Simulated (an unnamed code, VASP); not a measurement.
**Ta2NOF (Ta2NOF MXene, 1 layer): VASP beside the unnamed code**

Wanted: the spread between two codes on one cell, functional and k mesh. Of the first pair: The structure shown is the start of the unnamed-code relaxation below; VASP solves that cell, so the two are compared at the walk's first step.

Method: plane waves, with VASP 6.6.1 beside it; PBE, in the unnamed code.

**1. The structure**

The cell holds 5 atoms: 1 F, 2 Ta, 1 N and 1 O. Cell: a = 3.155 Å, b = 3.155 Å, c = 19.751 Å, α = 90.0°, β = 90.0°, γ = 120.0°. Vacuum lies along c.

**2. The unnamed code: relaxation, PBE**

The unnamed code runs on its default PAW (the set named soft_2) files.

The two programs are compared at the cell with which this relaxation starts, whose forces are those of its first step.

input.yaml

```yaml
crystal:
  lattice:
    - [3.15458, 0.0, 0.0]
    - [-1.57729, 2.7319464183, 0.0]
    - [0.0, 0.0, 19.7509642334]
  atoms:
    - { symbol: F, position: [0.3333333333, 0.6666666667, 0.3797282964] }
    - { symbol: Ta, position: [0.6666666667, 0.3333333333, 0.4326576932] }
    - { symbol: "N", position: [0.0, 0.0, 0.4956780707] }
    - { symbol: Ta, position: [0.3333333333, 0.6666666667, 0.5586984483] }
    - { symbol: O, position: [0.6666666667, 0.3333333333, 0.6202717036] }
kpoints:
  mp_grid: { grid: [12, 12, 1] }
hamiltonian:
  xc: pbe
scf:
  occupations: { method: fermi_dirac, width: 0.05 }
  convergence: { dr2_threshold: 1.0e-08 }
efield:
  axis: 3
  dipole_correction: true
  ramp_position: 0.97
  ramp_width: 0.04
relax:
  f_tol: 0.01
  cell: { fix: [c, alpha, beta] }
output:
  write_potential: true
  write_density: true
  volumetric_format: npy
```

Run with:

```sh
dft run input.yaml --threads 2 --pin off --max-ram 4096MiB --backend cpu --events-out ev --progress --plain --runs-dir out
```

Numbers of over 12 decimals in the logs are rounded to 6 here.

Log:

```text
Warning: relax.cell: scf.convergence.dr2_threshold = 1e-8 eV is looser than the 5e-10 eV advised for a relaxation that steers and ends on the stress (1e-10 eV for each atom of the cell: 5). What an SCF threshold leaves in a stress goes as its square root, and in the free energy as the threshold itself, and one threshold admits the most on a small cell: [figures from the program's tests cut] Set scf.convergence.dr2_threshold to 5e-10 eV or tighter. The threshold is an SCF's pass mark: one that does not reach it within its budget of iterations ends unconverged, or closes short of it on a stop that the run arms, and scf.convergence.dr2_threshold's page says what that costs each kind of run
Engine: dft, aarch64-unknown-linux-gnu
Pseudopotentials: kind: paw
Pseudopotential: F, paw, valence charge 7, recommended cutoff 420 eV (normal), F.paw
Pseudopotential: Ta, paw, valence charge 13, recommended cutoff 420 eV (normal), Ta.paw
Pseudopotential: N, paw, valence charge 5, recommended cutoff 420 eV (normal), N.paw
Pseudopotential: O, paw, valence charge 6, recommended cutoff 420 eV (normal), O.paw
Functional definition: PBE
  parameter kappa = 0.804
  parameter beta = 0.066725
  exchange = pbe_x(kappa = kappa, mu = beta*pi^2/3)
  correlation = pbe_c(beta = beta)
Crystal: 5 atoms, lattice volume = 170.217 Å³
Basis set: ecut = 420 eV, 3271 PW (Γ), exchange–correlation on 48×48×270 points (8 copies of the dense FFT grid, shifted against one another)
Bands: 27, of which v1, the nominal top of the filled ones, is band 22 counted from 1 (21 counted from 0)
Symmetry: 6 space group operations
Space group: P3m1 (ITA 156), of the structure as read, at distance tolerance 5.5e-5 Å
k-points: 19 of 144 (time reversal used)
Non-local potential: F, projectors of the file, l = 0: 2, l = 1: 2, l = 2: 1
Non-local potential: Ta, projectors of the file, l = 0: 3, l = 1: 2, l = 2: 2, l = 3: 1
Non-local potential: N, projectors of the file, l = 0: 2, l = 1: 2, l = 2: 1
Non-local potential: O, projectors of the file, l = 0: 2, l = 1: 2, l = 2: 1
PAW form: soft (Blöchl's): semilocal exchange-correlation on the pseudo side does not see the compensation charge
PAW one-centre angular grid: F, 110 points (default); XC on 64 Gauss nodes
PAW one-centre angular grid: Ta, 590 points (default); XC on 64 Gauss nodes
PAW one-centre angular grid: N, 110 points (default); XC on 64 Gauss nodes
PAW one-centre angular grid: O, 110 points (default); XC on 64 Gauss nodes
Initial density: superposition of atomic densities (neutral atoms: chi_scale 0, normalization atom), corrected by the library's trained network
Initial wavefunctions: pseudopotential atomic-orbital guess
Functional: x = pbe(κ = 0.804, μ = 0.219515), c = pbe(β = 0.066725)
SCF iter   1: F=—  HF=-21626.131051 eV  |F-HF|=—  |Δ(HF+E_count)|=         —  Δρ=7.65e-3  dr2=6.09e-1  ethr=1.77e-3  p=-0.164 e·Å  D=-1.74e-1 V/Å  ΔV_dip=3.45 eV  dr2_dipole=1.04e-1  V_vac-E_F(+/−)=6.00/2.56 eV  ⟨swp⟩=8.7  Hψ=2917  notcnv=0
efield: sawtooth ramp at fractional position 0.9700 (set: `efield.ramp_position`, or a place that a band, a saddle search or an elastic batch's reference lends), width 0.0400; the density the first Hamiltonian is built on has a dipole p = -0.164 e·Å; the dipole correction subtracts the counter field D = -1.74e-1 V/Å, which shifts the + side's vacuum level by +3.45 eV against the − side's; the planar-averaged density in the ramp window peaks in size at 9.8e-5 e/Å³
preconditioner: auto → LDOS  [metal: Δε(μ)=0.105 eV  Ē_g=9.656 eV  σ=0.050 eV  W_gap=0.47  n_scr=12 (ndim 8)  ℏωp=14.5 eV  f_vac=0.635  D(μ)=2.51/eV (n_scr^D=10)  β→1.0]
SCF iter   2: F=—  HF=-21626.103686 eV  |F-HF|=—  |Δ(HF+E_count)|=   2.74e-2  Δρ=5.50e-3  dr2=2.04e-1  ethr=1.38e-3  p=-0.136 e·Å  D=-1.44e-1 V/Å  ΔV_dip=2.85 eV  dr2_dipole=5.48e-2  V_vac-E_F(+/−)=5.39/2.54 eV  ⟨swp⟩=2.5  Hψ=790  notcnv=0
SCF iter   3: F=—  HF=-21626.091458 eV  |F-HF|=—  |Δ(HF+E_count)|=   1.22e-2  Δρ=6.01e-4  dr2=1.50e-3  ethr=4.64e-4  p=-0.148 e·Å  D=-1.57e-1 V/Å  ΔV_dip=3.11 eV  dr2_dipole=2.12e-4  V_vac-E_F(+/−)=5.62/2.51 eV  ⟨swp⟩=2.1  Hψ=646  notcnv=0
SCF iter   4: F=—  HF=-21626.092368 eV  |F-HF|=—  |Δ(HF+E_count)|=   9.10e-4  Δρ=3.92e-4  dr2=6.99e-4  ethr=3.41e-6  p=-0.153 e·Å  D=-1.63e-1 V/Å  ΔV_dip=3.21 eV  dr2_dipole=9.18e-6  V_vac-E_F(+/−)=5.65/2.44 eV  ⟨swp⟩=3.3  Hψ=1270  notcnv=0
SCF iter   5: F=—  HF=-21626.092322 eV  |F-HF|=—  |Δ(HF+E_count)|=   4.57e-5  Δρ=2.82e-4  dr2=2.05e-4  ethr=1.59e-6  p=-0.154 e·Å  D=-1.63e-1 V/Å  ΔV_dip=3.23 eV  dr2_dipole=3.56e-5  V_vac-E_F(+/−)=5.63/2.40 eV  ⟨swp⟩=2.2  Hψ=823  notcnv=0
[...]
SCF 6 converged in 6 iterations: F = -21627.464457 eV  dr2 = 8.53e-9
relax step   6: F+E_penalty+E_count = -21627.46445675 eV  Δ(F+E_penalty+E_count) = -2.996e-4 eV  max|allowed force component| = 5.946e-3 eV/Å  Δτ_max = 0.0051 Å  P = +0.003 GPa  Ω = 171.369 Å³  energy of the carried Pulay correction = -1.510e-3 eV  fix = [c, alpha, beta]  reactions: c -0.016 GPa  (6 SCF iters, accepted)
Initial wavefunctions: pseudopotential atomic-orbital guess (no wavefunctions were taken with the density)
iter 1 solved again at ethr=2.14e-7 eV; its pass at ethr=3.10e-3 eV (dr2=9.44e-5 eV) is discarded
SCF iter   1: F=—  HF=-21627.465626 eV  |F-HF|=—  |Δ(HF+E_count)|=         —  Δρ=5.69e-5  dr2=4.11e-7  ethr=2.14e-7  p=-0.050 e·Å  D=-5.31e-2 V/Å  ΔV_dip=1.05 eV  dr2_dipole=7.47e-11  V_vac-E_F(+/−)=5.03/3.98 eV  ⟨swp⟩=4.7  Hψ=4583  notcnv=0
efield: sawtooth ramp at fractional position 0.9700 (set: `efield.ramp_position`, or a place that a band, a saddle search or an elastic batch's reference lends), width 0.0400; the density the first Hamiltonian is built on has a dipole p = -0.050 e·Å; the dipole correction subtracts the counter field D = -5.31e-2 V/Å, which shifts the + side's vacuum level by +1.05 eV against the − side's; the planar-averaged density in the ramp window peaks in size at 1.7e-6 e/Å³
preconditioner: auto → LDOS  [metal: Δε(μ)=0.129 eV  Ē_g=9.839 eV  σ=0.050 eV  W_gap=0.44  n_scr=12 (ndim 8)  ℏωp=14.5 eV  f_vac=0.643  D(μ)=1.30/eV (n_scr^D=6)  β→1.0]
SCF iter   2: F=—  HF=-21627.465981 eV  |F-HF|=—  |Δ(HF+E_count)|=   3.55e-4  Δρ=2.12e-5  dr2=5.33e-7  ethr=9.34e-10  p=-0.050 e·Å  D=-5.31e-2 V/Å  ΔV_dip=1.05 eV  dr2_dipole=9.40e-9  V_vac-E_F(+/−)=5.03/3.98 eV  ⟨swp⟩=3.5  Hψ=1249  notcnv=0
SCF iter   3: F=—  HF=-21627.465972 eV  |F-HF|=—  |Δ(HF+E_count)|=   8.65e-6  Δρ=9.58e-6  dr2=1.84e-7  ethr=9.34e-10  p=-0.050 e·Å  D=-5.31e-2 V/Å  ΔV_dip=1.05 eV  dr2_dipole=2.27e-8  V_vac-E_F(+/−)=5.03/3.98 eV  ⟨swp⟩=2.5  Hψ=798  notcnv=0
SCF iter   4: F=-21627.465981 eV  HF=-21627.465979 eV  |F-HF|=1.77e-6  |Δ(HF+E_count)|=   6.79e-6  Δρ=2.60e-6  dr2=8.47e-9  ethr=2.27e-11  p=-0.050 e·Å  D=-5.31e-2 V/Å  ΔV_dip=1.05 eV  dr2_dipole=1.34e-10  V_vac-E_F(+/−)=5.03/3.98 eV  ⟨swp⟩=12.6  Hψ=4762  notcnv=0
SCF 7 converged in 4 iterations: F = -21627.465981 eV  dr2 = 8.47e-9
relax step   7: F+E_penalty+E_count = -21627.46598078 eV  Δ(F+E_penalty+E_count) = -1.524e-3 eV  max|allowed force component| = 6.085e-3 eV/Å  Δτ_max = 0.0000 Å  P = +0.023 GPa  Ω = 171.369 Å³  fix = [c, alpha, beta]  reactions: c -0.001 GPa  stress off target by 3.42e-2 GPa on what of the cell is left free  SCF on the basis re-selected at this cell (its energy is not comparable with the rows above)  (4 SCF iters)
basis re-selected at this cell: Δ(F+E_penalty+E_count) = -1.524e-3 eV, ΔP = +0.020 GPa vs the last step (what re-selecting the basis moved, of the pressure what is left beyond the Pulay correction that the steps carried, after the strain that the cell walked since its last selection, with what the two solves' SCF thresholds leave and, on support functions, any second-order correction that the steps lacked; it is no m [...]
WARN: The output density's exchange-correlation potential varies sharply where the density is thin. Do not read a vacuum level from v_tot or v_xc, or from such a field of the output density. On a cell that repeats whose density bears no net charge and no dipole along the vacuum's axis use v_es (v_loc + v_h of the components); under efield.dipole_correction with no amplitude use v_es + v_field, which holds any externa [...]
SCF converged after 4 iterations
Free energy (F): -21627.465981 eV
Harris-Foulkes:  -21627.465979 eV  (|F-HF|=1.77e-6)
Internal energy: -21627.455913 eV  (E = F + TS)
E sigma→0 (E₀):  -21627.460947 eV
Entropy (-TS):   -0.010068 eV (-2.014 meV/atom)
Fermi energy:    2.534096 eV
Dipole field:    D = -0.053091 V/Å  (p = -0.050280 e·Å, saw-weighted, corrected)
Work function:   Φ+ = 5.0273 eV   Φ− = 3.9787 eV
Levels:          The Fermi level and band energies are counted from a zero that moves with the ramp; work functions are not
--- Per-component energies (eV) ---
  E_band       = -854.865905
  E_kinetic    = 1249.532280
  E_local      = -36179.376673  (includes V_loc(G=0)·N_el)
  E_nonlocal   = 196.308077
  E_hartree    = 17454.234731
  E_xc         = -651.731922
  E_vxc        = -682.507087  (∫ρ·V_xc dr)
  E_paw        = -17279.624889  (= ΣΔE_a)
  E_vpaw       = -347.572057  (= ΣTr[D̂ρ^β])
  E_aug_tail   = 0.004971  (compensation charges beyond the density's cutoff)
  E_efield     = 0.001335  (sawtooth field / dipole correction)
  E_vefield    = 0.281970  (∫n·V_field dr)
  E_ewald      = 13583.196177
  E_smearing   = -0.010068  (= −TS)
  E_closure    = 0.000000  (closes the sum)
  Σ components = -21627.465981   (vs F -21627.465981, Δ=0.00e0)
--- Forces (eV/Å), atoms counted from 1 ---
  atom   1  F      0.00000000     0.00000000    -0.00253194
  atom   2  Ta     0.00000000    -0.00000000     0.00246390
  atom   3  N      0.00000000     0.00000000     0.00437448
  atom   4  Ta     0.00000000    -0.00000000    -0.00608242
  atom   5  O      0.00000000    -0.00000000     0.00179047
  max |Σ_I F_I| component: 1.45e-5 eV/Å
--- Stress (GPa, compression-positive) ---
        0.034219       0.000000       0.000000
        0.000000       0.034219       0.000000
        0.000000       0.000000      -0.000686
  P = ⅓ Tr σ = 0.0226 GPa (0.226 kbar)
--- Band table (eV; the first three rows and the last of 19) ---
  k-point 0: bands = [... 18 lower, -2.4251, -2.3378, 1.0065, 1.0065, 2.0319, 3.5074, 3.6876, 4.1119, ... 1 higher]
  k-point 1: bands = [... 18 lower, -2.4944, -2.1377, 0.8418, 1.1514, 2.0977, 3.5480, 3.7477, 4.2578, ... 1 higher]
  k-point 2: bands = [... 18 lower, -2.6303, -2.0293, 0.4920, 1.5710, 2.0869, 3.6360, 4.1218, 4.5511, ... 1 higher]
  k-point 18: bands = [... 18 lower, -2.6526, -2.4303, 1.5115, 1.8385, 2.2342, 4.4082, 4.6648, 5.4430, ... 1 higher]
--- Relaxed structure (6 steps of the walk, 6 accepted, 1 SCFs on fresh bases) ---
  F+E_penalty+E_count = -21627.46598078 eV   max|allowed force component| = 6.085e-3 eV/Å   (the final SCF, on the basis selected at the relaxed cell)
  cell:  # Å, volume = 171.3689 Å³
    - [3.165239, 0, 0]
    - [-1.582619, 2.741177, 0]
    - [0, 0, 19.7509642334]
  atoms:
    - { symbol: F, position: [0.333333, 0.666667, 0.372904] }
    - { symbol: Ta, position: [0.666667, 0.333333, 0.444961] }
    - { symbol: N, position: [9.404272002423374e-19, 0, 0.497707] }
    - { symbol: Ta, position: [0.333333, 0.666667, 0.559175] }
    - { symbol: O, position: [0.666667, 0.333333, 0.612286] }
```

Elapsed: 55 s, on 2 threads of Arm Neoverse N1, shared host; peak memory 0.45 GiB.

Reading the cycles: dr2 is the Hartree energy of the density residual (eV), the measure of convergence; HF is the Harris–Foulkes estimate of the energy, which meets the free energy F at convergence.

(Part 1 of 2 ends here.)

[Lines on the potential files, build, host, timing and source positions are cut from VASP's logs without a mark.]

[Logs are printed without paths, hosts, clocks, repeated set-up lines and the standing remarks that a program may print on its own settings, such as how far it seeks lower states.]

[Hosts, paths, dates, database ids (printed as entryN), source tags and the programs' standing remarks are cut or masked in the printed files.]

[VASP runs that did not converge can be left out without a line of their own.]
